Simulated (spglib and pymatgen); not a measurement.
# HoMn₆(Sn₂Ge)₂: a form to analyse

A powder of HoMn6(Sn2Ge)2 is hexagonal.

Simulated powder pattern, Cu Kα, λ = 1.54184 Å (kinematic, ideal powder, no thermal factors, no anomalous dispersion; the 18 strongest lines at most, above 1 %, up to 2θ = 90°):

```json
[
 {"2θ (°)": "21.76", "I/Imax (%)": "6.9"},
 {"2θ (°)": "33.52", "I/Imax (%)": "100"},
 {"2θ (°)": "36.66", "I/Imax (%)": "79"},
 {"2θ (°)": "38.89", "I/Imax (%)": "43"},
 {"2θ (°)": "39.60", "I/Imax (%)": "82"},
 {"2θ (°)": "41.67", "I/Imax (%)": "21"},
 {"2θ (°)": "44.35", "I/Imax (%)": "44"},
 {"2θ (°)": "46.25", "I/Imax (%)": "11"},
 {"2θ (°)": "46.26", "I/Imax (%)": "22"},
 {"2θ (°)": "50.51", "I/Imax (%)": "16"},
 {"2θ (°)": "54.50", "I/Imax (%)": "12"},
 {"2θ (°)": "59.92", "I/Imax (%)": "19"},
 {"2θ (°)": "61.98", "I/Imax (%)": "33"},
 {"2θ (°)": "64.03", "I/Imax (%)": "19"},
 {"2θ (°)": "70.43", "I/Imax (%)": "30"},
 {"2θ (°)": "74.67", "I/Imax (%)": "31"},
 {"2θ (°)": "82.11", "I/Imax (%)": "15"},
 {"2θ (°)": "85.30", "I/Imax (%)": "15"}
]
```

What lattice and cell parameters give these lines?

Centring P, a = b = 5.3476 Å, c = 8.6693 Å, α = β = 90.00°, γ = 120.00°. Lines: 21.76° (1 0 -1 1), 33.52° (1 1 -2 0), 36.66° (1 0 -1 3), 38.89° (2 0 -2 0), 39.60° (1 1 -2 2), 41.67° (0004), 44.35° (2 0 -2 2), 46.25° (1 0 -1 4), 46.26° (1 1 -2 3), 50.51° (2 0 -2 3), 54.50° (1 1 -2 4), 59.92° (3 0 -3 0), 61.98° (2 1 -3 3), 64.03° (3 0 -3 2), 70.43° (2 2 -4 0), 74.67° (1 1 -2 6), 82.11° (3 1 -4 3), 85.30° (2 2 -4 4). The structure behind the pattern has space group P6/mmm (No. 191); the lines alone need not fix it.

Structure: Materials Project mp-1212048, relaxed with DFT. (spglib and pymatgen; tolerance 0.01 Å.)
